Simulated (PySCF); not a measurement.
Gas-phase reaction: 3 Al₂O + 2 ClO = AlCl₂ + 5 AlO

Computed with PySCF and rigid-rotor harmonic-oscillator thermochemistry at 1 bar. The comparison is the NASA 1993 polynomial table, which mixes measured and estimated data. After a fit of one offset per element over all species, the range-separated, M06-2X, PBE0/def2-QZVP and CCSD(T)/def2-TZVPP enthalpies, where run, lie to one side of the table for Al₂O (-34 kJ/mol), AlCl₂ (+44 kJ/mol): a fault of the table's entry, another state or a shared error of the levels is possible; this was not checked at source. S°(298 K) at PBE0/def2-TZVP differs from the NASA 1993 table for Al₂O (+6 J/mol/K); whether the harmonic model or the table's entry is off was not settled. † marks an energy on the PBE0/def2-TZVP geometry and frequencies; other levels use their own. 6-31G* has spherical d functions here. Open shells (unrestricted): ClO (multiplicity 2, electronic degeneracy 4), AlCl₂ (multiplicity 2), AlO (multiplicity 2); the rest are closed-shell singlets. Spin-orbit splitting is ignored; it lowers the true energy and changes the entropy of ClO. B3LYP is the form with VWN-RPA correlation. The harmonic model lacks anharmonicity and excited electronic states, which grow with temperature; levels with a mode under 35 cm⁻¹ are left out. Soft modes under 120 cm⁻¹ make the harmonic entropy rough for Al₂O. The table's entry may be an old estimate for Al₂O, ClO, AlCl₂, AlO (not checked at source).

```
level               ΔH°(298 K), kJ  minus table  ΔG°(1400 K), kJ
------------------  --------------  -----------  ---------------
table                        287.5            -             63.4
B3LYP/6-31G*                 369.2         81.7            180.6
B3LYP/def2-TZVP†             364.4         76.9            166.3
PBE0/def2-SVP†               386.2         98.7            188.0
PBE0/def2-TZVP               377.0         89.5            178.9
ωB97M-V/def2-TZVP†           468.8        181.3            270.6
```
